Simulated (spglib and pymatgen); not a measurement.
Simulated powder pattern, Cu Kα1, λ = 1.54056 Å (kinematic, ideal powder, no thermal factors, no anomalous dispersion; the 14 strongest lines at most, above 1 %, up to 2θ = 90°):

```
2θ (°)  I/Imax (%)
------  ----------
25.34           25
31.14           25
31.17           49
36.72           51
37.40           31
40.93           60
41.19           42
41.61           69
41.79           90
41.96          100
42.06           88
44.25           43
44.55           31
49.34           30
```

Q: To which candidate does the pattern belong?
A) Er2Si5Ni3, Ibam (No. 72), a = 9.6228 Å, b = 11.0452 Å, c = 5.6129 Å, α = β = γ = 90.00°
B) Dy2Si5Ni3, Ibam (No. 72), a = 9.5239 Å, b = 11.0360 Å, c = 5.6348 Å, α = β = γ = 90.00°
C) GdSi3Ni8, C2/c (No. 15), a = 6.2602 Å, b = 13.5711 Å, c = 7.4291 Å, α = γ = 90.00°, β = 113.64°
D) GdAl3Ni2, P6/mmm (No. 191), a = b = 9.0222 Å, c = 4.0423 Å, α = β = 90.00°, γ = 120.00°

A: C, GdSi3Ni8, C2/c (No. 15), a = 6.2602 Å, b = 13.5711 Å, c = 7.4291 Å, α = γ = 90.00°, β = 113.64°

Other candidates: Er2Si5Ni3, DFT-relaxed, Materials Project mp-1188596; GdAl3Ni2, DFT-relaxed, Materials Project mp-1212604; Dy2Si5Ni3, DFT-relaxed, Materials Project mp-15205.

Coordinates from mp-1190689 of the Materials Project (computed, not measured). Analysis: spglib and pymatgen, 0.01 Å.
